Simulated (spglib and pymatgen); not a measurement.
Simulated powder pattern, Cu Kα, λ = 1.54184 Å (kinematic, ideal powder, no thermal factors, no anomalous dispersion; the 14 strongest lines at most, above 1 %, up to 2θ = 90°):

```csv
2θ (°),I/Imax (%)
19.58,6.3
30.38,50
31.17,4.1
36.35,21
37.08,100
39.76,55
54.97,25
57.50,18
65.00,6.8
66.42,11
69.90,14
69.96,12
70.42,29
85.71,5.8
```

Task: Which structure gives this pattern?
A) InCo3N, Pm-3m (No. 221), a = b = c = 3.8271 Å, α = β = γ = 90.00°
B) Er2InNi2, Cmmm (No. 65), a = 3.8102 Å, b = 14.0610 Å, c = 3.6506 Å, α = β = γ = 90.00°
C) ErIn5Co, P4/mmm (No. 123), a = b = 4.5337 Å, c = 7.4136 Å, α = β = γ = 90.00°

Result: C, ErIn5Co, P4/mmm (No. 123), a = b = 4.5337 Å, c = 7.4136 Å, α = β = γ = 90.00°

Other candidates: InCo3N, DFT-relaxed, Materials Project mp-1068786; Er2InNi2, DFT-relaxed, Materials Project mp-1067986.

The structure is the DFT-relaxed one (GGA, GGA+U or r2SCAN) of Materials Project entry mp-12872. Worked out with spglib and pymatgen to 0.01 Å.
